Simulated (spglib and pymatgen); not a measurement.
# Cu2S structure problem

A powder of Cu2S is cubic.

Simulated powder pattern, Cu Kα, λ = 1.54184 Å (kinematic, ideal powder, no thermal factors, no anomalous dispersion; the 18 strongest lines at most, above 1 %, up to 2θ = 90°):

```csv
2θ (°),I/Imax (%)
27.83,11
32.24,54
46.24,100
54.83,4.0
57.49,13
67.47,15
74.48,1.6
76.76,15
85.71,29
```

Index the lines and give the lattice centring and cell parameters.

With 1/d² = (h² + k² + l²)/a², the values of sin²θ stand in the ratios 3 : 4 : 8 : 11 : 12 : 16 : 19 : 20 : 24. Centring F, a = b = c = 5.5530 Å, α = β = γ = 90.00°. Lines: 27.83° (111), 32.24° (200), 46.24° (220), 54.83° (311), 57.49° (222), 67.47° (400), 74.48° (331), 76.76° (420), 85.71° (422). The structure behind the pattern has space group Fm-3m (No. 225); the lines alone need not fix it.

Coordinates from mp-12087 of the Materials Project (computed, not measured). (spglib and pymatgen; tolerance 0.01 Å.)
